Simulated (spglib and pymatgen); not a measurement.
Space group R-3m, hexagonal axes (No. 166); a = 2.9543 Å, b = 2.9543 Å, c = 18.1061 Å, α = 90.00°, β = 90.00°, γ = 120.00°

```json
[
 {"atom": "Ni", "site": "3b", "symmetry": "-3m", "x": "0.0000", "y": "0.0000", "z": "0.5000"},
 {"atom": "Au", "site": "3a", "symmetry": "-3m", "x": "0.0000", "y": "0.0000", "z": "0.0000"},
 {"atom": "O", "site": "6c", "symmetry": "3m", "x": "0.0000", "y": "0.0000", "z": "0.1123"}
]
```

**Question.** List the spots of the zero-order Laue zone for the beam along [010].

**Answer.** one of each Friedel pair, out to 0.83 1/Å (kinematic intensities, thin crystal, no double diffraction; above 0.5 % of the strongest):

| hkl | g (1/Å) | d (Å) | I (%) |
|---|---|---|---|
| 003 | 0.166 | 6.035 | 3.7 |
| 006 | 0.331 | 3.018 | 91 |
| 101 | 0.395 | 2.533 | 28 |
| 1 0 -2 | 0.406 | 2.462 | 100 |
| 104 | 0.449 | 2.227 | 44 |
| 1 0 -5 | 0.479 | 2.090 | 0.6 |
| 009 | 0.497 | 2.012 | 26 |
| 107 | 0.550 | 1.819 | 10 |
| 1 0 -8 | 0.590 | 1.695 | 77 |
| 0 0 12 | 0.663 | 1.509 | 30 |
| 1 0 10 | 0.677 | 1.478 | 57 |
| 1 0 -11 | 0.722 | 1.384 | 5.2 |
| 2 0 -1 | 0.784 | 1.276 | 9.3 |
| 202 | 0.789 | 1.267 | 32 |
| 2 0 -4 | 0.812 | 1.231 | 16 |
| 0 0 15 | 0.828 | 1.207 | 1.8 |

Structure: Materials Project mp-997167, relaxed with DFT. (spglib and pymatgen; tolerance 0.01 Å.)
